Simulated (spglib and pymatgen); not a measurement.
Dy(Fe₂Si)₂ in P4₂/mnm

Space group P4₂/mnm (No. 136); a = 7.095 Å, b = 7.095 Å, c = 3.743 Å, α = 90.00°, β = 90.00°, γ = 90.00°

```tsv
atom	site	symmetry	x	y	z
Dy	2a	m.mm	0.0000	0.0000	0.0000
Fe	8i	m..	0.1467	0.5851	0.0000
Si	4f	m.2m	0.2808	0.2808	0.0000
```

In the conventional cell, repeated periodically, the Dy atom at (0.0000, 0.0000, 0.0000) of the first cell is removed; no atom relaxes.

Q: Give the symmetry of the changed crystal and its independent sites.

A: Orthorhombic, point group mmm (order 8, from 16), Pearson symbol oS26. Sites in one of the equivalent settings:

Space group Cmmm (No. 65); a = b = 10.0345 Å, c = 3.7435 Å, α = β = γ = 90.00°

```
atom  site  symmetry       x       y       z
----  ----  --------  ------  ------  ------
Dy      2c       mmm  0.0000  0.5000  0.5000
Fe      8q       ..m  0.1341  0.2192  0.5000
Fe      8p       ..m  0.2808  0.1341  0.0000
Si      4h       2mm  0.2808  0.5000  0.5000
Si      4i       m2m  0.0000  0.2808  0.0000
```

The structure is the DFT-relaxed one (GGA, GGA+U or r2SCAN) of Materials Project entry mp-1104283. Worked out with spglib and pymatgen to 0.01 Å.
